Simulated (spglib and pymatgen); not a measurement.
**NdAgSn: one structure**

```cif
data_Ag2Nd2Sn2
_chemical_formula_sum 'Nd2 Ag2 Sn2'
_space_group_name_H-M_alt 'P63mc'
_space_group_IT_number 186
_space_group_name_Hall 'P 6c -2c'
_cell_length_a 4.78428
_cell_length_b 4.78428
_cell_length_c 7.68475
_cell_angle_alpha 90.000
_cell_angle_beta 90.000
_cell_angle_gamma 120.000
loop_
_atom_site_label
_atom_site_type_symbol
_atom_site_symmetry_multiplicity
_atom_site_Wyckoff_symbol
_atom_site_fract_x
_atom_site_fract_y
_atom_site_fract_z
_atom_site_occupancy
Nd1 Nd 2 a 0.00000 0.00000 0.26218 1
Ag1 Ag 2 b 0.33333 0.66667 0.45645 1
Sn1 Sn 2 b 0.33333 0.66667 0.04137 1
```

Task: List the strongest reflections for neutron radiation (λ = 1.5401 Å).

Result: Simulated powder pattern, neutron, λ = 1.5401 Å (kinematic, ideal powder, no thermal factors, coherent scattering alone; the 30 strongest lines at most, above 1 %, up to 2θ = 90°):

```
2θ (°)  d (Å)  I/Imax (%)         hkl
------  -----  ----------  ----------
21.42   4.143         1.7  (1 0 -1 0)
23.12   3.842         1.7      (0002)
24.38   3.647         7.7  (1 0 -1 1)
31.72   2.817         100  (1 0 -1 2)
37.56   2.392          87  (1 1 -2 0)
41.39   2.179          21  (1 0 -1 3)
44.57   2.031         3.1  (1 1 -2 2)
45.28   2.000         2.5  (2 0 -2 1)
47.26   1.921         8.8      (0004)
49.96   1.823          44  (2 0 -2 2)
52.44   1.743         6.1  (1 0 -1 4)
57.12   1.611          12  (2 0 -2 3)
60.24   1.534         3.1  (2 1 -3 1)
61.87   1.498          34  (1 1 -2 4)
64.15   1.450          60  (2 1 -3 2)
64.60   1.441          19  (1 0 -1 5)
66.27   1.409         4.2  (2 0 -2 4)
67.77   1.381          33  (3 0 -3 0)
70.39   1.336          18  (2 1 -3 3)
73.92   1.281         1.5      (0006)
77.20   1.234          15  (2 0 -2 5)
78.00   1.224         8.1  (1 0 -1 6)
78.75   1.214         6.8  (2 1 -3 4)
80.15   1.196          27  (2 2 -4 0)
85.31   1.137         2.0  (3 1 -4 1)
86.00   1.129         7.9  (1 1 -2 6)
86.74   1.121          23  (3 0 -3 4)
88.76   1.101          41  (3 1 -4 2)
89.18   1.097          26  (2 1 -3 5)
89.96   1.089         7.1  (2 0 -2 6)
```

Structure: Materials Project mp-4808, relaxed with DFT. Worked out with spglib and pymatgen to 0.01 Å.
